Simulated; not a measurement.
Computed with B3LYP-D3(BJ)/def2-TZVP. In this run the bonds changed from the drawn structure CC1=[Si](C)C1. No frequencies were computed at this level; a stability line speaks of the orbitals, not of the geometry.

Input for the program:
```yaml
crystal:
  periodic: [false, false, false]
  atoms:
    - { symbol: C, position_ang: [-2.065474, -0.508412, 0.174928] }
    - { symbol: C, position_ang: [-0.724412, -0.042119, -0.242443] }
    - { symbol: Si, position_ang: [0.761115, -0.09957, 0.777047] }
    - { symbol: C, position_ang: [2.274091, -0.537922, -0.184792] }
    - { symbol: C, position_ang: [-0.232832, 1.287198, -0.008298] }
    - { symbol: H, position_ang: [-2.819419, -0.153593, -0.535155] }
    - { symbol: H, position_ang: [-2.343761, -0.14551, 1.170166] }
    - { symbol: H, position_ang: [-2.105852, -1.60247, 0.183627] }
    - { symbol: H, position_ang: [2.704974, 0.341298, -0.673957] }
    - { symbol: H, position_ang: [2.055624, -1.277073, -0.961937] }
    - { symbol: H, position_ang: [3.043358, -0.962776, 0.467525] }
    - { symbol: H, position_ang: [-0.783477, 1.915027, 0.6781] }
    - { symbol: H, position_ang: [0.236065, 1.78592, -0.844813] }
basis:
  gaussian: { orbitals: def2-tzvp }
hamiltonian:
  xc: b3lyp
  dispersion: d3bj
relax:
  max_steps: 150
```

Output:

```
[...]
reference -12155.49564088 eV, -446.7062255115 hartree; 23, 23 occupied and 186, 186 virtual orbitals, 1333 factors
relax step   5: F+E_penalty+E_count = -12156.01188912 eV  Δ(F+E_penalty+E_count) = -2.319e-1 eV  max|allowed force component| = 1.370e0 eV/Å  Δτ_max = 0.1956 Å  (39 SCF iters, accepted)
these checks for a lower state are left out or cut short: starts, cluster_reference, orbital_swaps, neighbouring_geometries, increment
1333 factors; their error is unknown
mean field evaluation 64: about -12155.7788 eV, gradient 1.9e-5 eV
mean field -12155.77876440 eV, -446.7166301089 hartree, gradient 1.9e-5 eV, S^2 0.000000; 0 other end points of the search recorded, 0 dependent functions left out
reference -12155.77906148 eV, -446.7166410266 hartree; 23, 23 occupied and 186, 186 virtual orbitals, 1333 factors
relax step   6: F+E_penalty+E_count = -12156.30086646 eV  Δ(F+E_penalty+E_count) = -2.890e-1 eV  max|allowed force component| = 1.864e0 eV/Å  Δτ_max = 0.1984 Å  (38 SCF iters, accepted)
these checks for a lower state are left out or cut short: starts, cluster_reference, orbital_swaps, neighbouring_geometries, increment
1333 factors; their error is unknown
mean field -12156.09541727 eV, -446.7282668874 hartree, gradient 1.5e-5 eV, S^2 0.000000; 0 other end points of the search recorded, 0 dependent functions left out
reference -12156.09571507 eV, -446.7282778314 hartree; 23, 23 occupied and 186, 186 virtual orbitals, 1333 factors
relax step   7: F+E_penalty+E_count = -12156.62948073 eV  Δ(F+E_penalty+E_count) = -3.286e-1 eV  max|allowed force component| = 1.913e0 eV/Å  Δτ_max = 0.1950 Å  (38 SCF iters, accepted)
these checks for a lower state are left out or cut short: starts, cluster_reference, orbital_swaps, neighbouring_geometries, increment
1333 factors; their error is unknown
mean field -12156.38690702 eV, -446.7389789381 hartree, gradient 1.6e-5 eV, S^2 0.000000; 0 other end points of the search recorded, 0 dependent functions left out
reference -12156.38720458 eV, -446.7389898732 hartree; 23, 23 occupied and 186, 186 virtual orbitals, 1333 factors
relax step   8: F+E_penalty+E_count = -12156.92686447 eV  Δ(F+E_penalty+E_count) = -2.974e-1 eV  max|allowed force component| = 2.022e0 eV/Å  Δτ_max = 0.1949 Å  (34 SCF iters, accepted)
these checks for a lower state are left out or cut short: starts, cluster_reference, orbital_swaps, neighbouring_geometries, increment
1333 factors; their error is unknown
mean field -12156.62165954 eV, -446.7476059338 hartree, gradient 1.3e-5 eV, S^2 0.000000; 0 other end points of the search recorded, 0 dependent functions left out
reference -12156.62195724 eV, -446.7476168742 hartree; 23, 23 occupied and 186, 186 virtual orbitals, 1333 factors
relax step   9: F+E_penalty+E_count = -12157.16341346 eV  Δ(F+E_penalty+E_count) = -2.365e-1 eV  max|allowed force component| = 1.397e0 eV/Å  Δτ_max = 0.1948 Å  (36 SCF iters, accepted)
these checks for a lower state are left out or cut short: starts, cluster_reference, orbital_swaps, neighbouring_geometries, increment
1333 factors; their error is unknown
mean field evaluation 96: about -12156.7101 eV, gradient 2.2e-5 eV
mean field -12156.71011499 eV, -446.7508566119 hartree, gradient 1.8e-5 eV, S^2 0.000000; 0 other end points of the search recorded, 0 dependent functions left out
reference -12156.71041321 eV, -446.7508675710 hartree; 23, 23 occupied and 186, 186 virtual orbitals, 1333 factors
relax step  10: F+E_penalty+E_count = -12157.25313464 eV  Δ(F+E_penalty+E_count) = -8.972e-2 eV  max|allowed force component| = 9.660e-1 eV/Å  Δτ_max = 0.1957 Å  (34 SCF iters, accepted)
these checks for a lower state are left out or cut short: starts, cluster_reference, orbital_swaps, neighbouring_geometries, increment
1333 factors; their error is unknown
mean field -12156.72960089 eV, -446.7515727055 hartree, gradient 1.2e-5 eV, S^2 0.000000; 0 other end points of the search recorded, 0 dependent functions left out
reference -12156.72990142 eV, -446.7515837497 hartree; 23, 23 occupied and 186, 186 virtual orbitals, 1333 factors
relax step  11: F+E_penalty+E_count = -12157.26820901 eV  Δ(F+E_penalty+E_count) = -1.507e-2 eV  max|allowed force component| = 3.458e-1 eV/Å  Δτ_max = 0.1999 Å  (35 SCF iters, accepted)
these checks for a lower state are left out or cut short: starts, cluster_reference, orbital_swaps, neighbouring_geometries, increment
1333 factors; their error is unknown
mean field -12156.75616871 eV, -446.7525490548 hartree, gradient 2.0e-5 eV, S^2 0.000000; 0 other end points of the search recorded, 0 dependent functions left out
reference -12156.75646811 eV, -446.7525600575 hartree; 23, 23 occupied and 186, 186 virtual orbitals, 1333 factors
relax step  12: F+E_penalty+E_count = -12157.29686933 eV  Δ(F+E_penalty+E_count) = -2.866e-2 eV  max|allowed force component| = 2.030e-1 eV/Å  Δτ_max = 0.1333 Å  (32 SCF iters, accepted)
these checks for a lower state are left out or cut short: starts, cluster_reference, orbital_swaps, neighbouring_geometries, increment
1333 factors; their error is unknown
mean field -12156.76201585 eV, -446.7527639332 hartree, gradient 1.6e-5 eV, S^2 0.000000; 0 other end points of the search recorded, 0 dependent functions left out
reference -12156.76231350 eV, -446.7527748718 hartree; 23, 23 occupied and 186, 186 virtual orbitals, 1333 factors
relax step  13: F+E_penalty+E_count = -12157.30565873 eV  Δ(F+E_penalty+E_count) = -8.789e-3 eV  max|allowed force component| = 1.871e-1 eV/Å  Δτ_max = 0.1208 Å  (32 SCF iters, accepted)
these checks for a lower state are left out or cut short: starts, cluster_reference, orbital_swaps, neighbouring_geometries, increment
1333 factors; their error is unknown
mean field evaluation 128: about -12156.7715 eV, gradient 1.2e-5 eV
mean field -12156.77149025 eV, -446.7531121110 hartree, gradient 1.2e-5 eV, S^2 0.000000; 0 other end points of the search recorded, 0 dependent functions left out
reference -12156.77178826 eV, -446.7531230628 hartree; 23, 23 occupied and 186, 186 virtual orbitals, 1333 factors
relax step  14: F+E_penalty+E_count = -12157.31215813 eV  Δ(F+E_penalty+E_count) = -6.499e-3 eV  max|allowed force component| = 1.874e-1 eV/Å  Δτ_max = 0.1705 Å  (32 SCF iters, accepted)
these checks for a lower state are left out or cut short: starts, cluster_reference, orbital_swaps, neighbouring_geometries, increment
1333 factors; their error is unknown
mean field -12156.77907442 eV, -446.7533908241 hartree, gradient 1.1e-5 eV, S^2 0.000000; 0 other end points of the search recorded, 0 dependent functions left out
reference -12156.77937238 eV, -446.7534017739 hartree; 23, 23 occupied and 186, 186 virtual orbitals, 1333 factors
relax step  15: F+E_penalty+E_count = -12157.32180054 eV  Δ(F+E_penalty+E_count) = -9.642e-3 eV  max|allowed force component| = 1.724e-1 eV/Å  Δτ_max = 0.0632 Å  (32 SCF iters, accepted)
these checks for a lower state are left out or cut short: starts, cluster_reference, orbital_swaps, neighbouring_geometries, increment
1333 factors; their error is unknown
mean field -12156.79149193 eV, -446.7538471592 hartree, gradient 1.5e-5 eV, S^2 0.000000; 0 other end points of the search recorded, 0 dependent functions left out
reference -12156.79178963 eV, -446.7538580994 hartree; 23, 23 occupied and 186, 186 virtual orbitals, 1333 factors
relax step  16: F+E_penalty+E_count = -12157.33367277 eV  Δ(F+E_penalty+E_count) = -1.187e-2 eV  max|allowed force component| = 1.762e-1 eV/Å  Δτ_max = 0.2000 Å  (31 SCF iters, accepted)
these checks for a lower state are left out or cut short: starts, cluster_reference, orbital_swaps, neighbouring_geometries, increment
1333 factors; their error is unknown
mean field -12156.79423708 eV, -446.7539480418 hartree, gradient 1.9e-5 eV, S^2 0.000000; 0 other end points of the search recorded, 0 dependent functions left out
reference -12156.79453376 eV, -446.7539589442 hartree; 23, 23 occupied and 186, 186 virtual orbitals, 1333 factors
relax step  17: F+E_penalty+E_count = -12157.33748710 eV  Δ(F+E_penalty+E_count) = -3.814e-3 eV  max|allowed force component| = 1.567e-1 eV/Å  Δτ_max = 0.1092 Å  (32 SCF iters, accepted)
these checks for a lower state are left out or cut short: starts, cluster_reference, orbital_swaps, neighbouring_geometries, increment
1333 factors; their error is unknown
mean field -12156.78932313 eV, -446.7537674571 hartree, gradient 1.8e-5 eV, S^2 0.000000; 0 other end points of the search recorded, 0 dependent functions left out
reference -12156.78961998 eV, -446.7537783664 hartree; 23, 23 occupied and 186, 186 virtual orbitals, 1333 factors
relax step  18: F+E_penalty+E_count = -12157.33307710 eV  Δ(F+E_penalty+E_count) = +4.410e-3 eV  max|allowed force component| = 4.138e-1 eV/Å  Δτ_max = 0.0992 Å  (32 SCF iters, rejected (line search))
these checks for a lower state are left out or cut short: starts, cluster_reference, orbital_swaps, neighbouring_geometries, increment
1333 factors; their error is unknown
mean field evaluation 160: about -12156.7962 eV, gradient 4.8e-1 eV
mean field -12156.79649570 eV, -446.7540310444 hartree, gradient 1.6e-5 eV, S^2 0.000000; 0 other end points of the search recorded, 0 dependent functions left out
reference -12156.79679222 eV, -446.7540419414 hartree; 23, 23 occupied and 186, 186 virtual orbitals, 1333 factors
relax step  19: F+E_penalty+E_count = -12157.33983907 eV  Δ(F+E_penalty+E_count) = -2.352e-3 eV  max|allowed force component| = 8.076e-2 eV/Å  Δτ_max = 0.0496 Å  (33 SCF iters, accepted)
these checks for a lower state are left out or cut short: starts, cluster_reference, orbital_swaps, neighbouring_geometries, increment
1333 factors; their error is unknown
mean field -12156.79691315 eV, -446.7540463855 hartree, gradient 1.1e-5 eV, S^2 0.000000; 0 other end points of the search recorded, 0 dependent functions left out
reference -12156.79720973 eV, -446.7540572846 hartree; 23, 23 occupied and 186, 186 virtual orbitals, 1333 factors
relax step  20: F+E_penalty+E_count = -12157.34022095 eV  Δ(F+E_penalty+E_count) = -3.819e-4 eV  max|allowed force component| = 3.788e-2 eV/Å  Δτ_max = 0.0147 Å  (34 SCF iters, accepted)
these checks for a lower state are left out or cut short: starts, cluster_reference, orbital_swaps, neighbouring_geometries, increment
1333 factors; their error is unknown
mean field -12156.79710880 eV, -446.7540535755 hartree, gradient 1.1e-5 eV, S^2 0.000000; 0 other end points of the search recorded, 0 dependent functions left out
reference -12156.79740534 eV, -446.7540644729 hartree; 23, 23 occupied and 186, 186 virtual orbitals, 1333 factors
relax step  21: F+E_penalty+E_count = -12157.34049426 eV  Δ(F+E_penalty+E_count) = -2.733e-4 eV  max|allowed force component| = 5.101e-2 eV/Å  Δτ_max = 0.0179 Å  (33 SCF iters, accepted)
these checks for a lower state are left out or cut short: starts, cluster_reference, orbital_swaps, neighbouring_geometries, increment
1333 factors; their error is unknown
mean field -12156.79701460 eV, -446.7540501137 hartree, gradient 1.1e-5 eV, S^2 0.000000; 0 other end points of the search recorded, 0 dependent functions left out
reference -12156.79731119 eV, -446.7540610130 hartree; 23, 23 occupied and 186, 186 virtual orbitals, 1333 factors
relax step  22: F+E_penalty+E_count = -12157.34058994 eV  Δ(F+E_penalty+E_count) = -9.568e-5 eV  max|allowed force component| = 3.257e-2 eV/Å  Δτ_max = 0.0098 Å  (34 SCF iters, accepted)
these checks for a lower state are left out or cut short: starts, cluster_reference, orbital_swaps, neighbouring_geometries, increment
1333 factors; their error is unknown
mean field evaluation 192: about -12156.7971 eV, gradient 1.1e-5 eV
mean field -12156.79710355 eV, -446.7540533825 hartree, gradient 1.1e-5 eV, S^2 0.000000; 0 other end points of the search recorded, 0 dependent functions left out
reference -12156.79740025 eV, -446.7540642858 hartree; 23, 23 occupied and 186, 186 virtual orbitals, 1333 factors
relax step  23: F+E_penalty+E_count = -12157.34065220 eV  Δ(F+E_penalty+E_count) = -6.226e-5 eV  max|allowed force component| = 7.954e-3 eV/Å  Δτ_max = 0.0124 Å  (34 SCF iters, accepted)
1333 factors; their error is unknown
mean field -12156.79710355 eV, -446.7540533825 hartree, gradient 1.1e-5 eV, S^2 0.000000; 1 other end points of the search recorded, 0 dependent functions left out
reference -12156.79740025 eV, -446.7540642858 hartree; 23, 23 occupied and 186, 186 virtual orbitals, 1333 factors
Total energy: -12157.34094889 eV, -446.7740393302 hartree
Atom 0 at    -2.030564    -0.420312     0.188810 Å, force     0.004899    -0.003558    -0.001896 eV/Å
Atom 1 at    -0.597529     0.047864     0.220654 Å, force    -0.006117     0.002103    -0.000530 eV/Å
Atom 2 at     0.760489    -1.215090     0.627262 Å, force     0.004042    -0.003639     0.003300 eV/Å
Atom 3 at     2.219861    -0.549213    -0.392438 Å, force     0.006305    -0.000571    -0.003983 eV/Å
Atom 4 at    -0.306448     1.355692     0.241706 Å, force    -0.000843    -0.002208    -0.001334 eV/Å
Atom 5 at    -2.221465    -1.014714    -0.709624 Å, force    -0.000934     0.002664     0.006268 eV/Å
Atom 6 at    -2.736029     0.413913     0.196085 Å, force     0.001778    -0.004252     0.001767 eV/Å
Atom 7 at    -2.251184    -1.070506     1.039953 Å, force    -0.002151     0.004837    -0.006710 eV/Å
Atom 8 at     2.216262     0.519910    -0.612621 Å, force     0.001318    -0.007727     0.000832 eV/Å
Atom 9 at     2.134118    -1.072135    -1.357736 Å, force    -0.000905     0.005658     0.003583 eV/Å
Atom 10 at     3.184421    -0.838234     0.029100 Å, force    -0.007954     0.003631    -0.001693 eV/Å
Atom 11 at    -1.083559     2.116898     0.268997 Å, force     0.000518     0.002514     0.000236 eV/Å
Atom 12 at     0.711626     1.725924     0.259850 Å, force     0.000044     0.000547     0.000161 eV/Å
Dipole moment:    -0.042062     0.193557    -0.149808 e Å
```

Cost: around 2.3 core-minutes (rough).
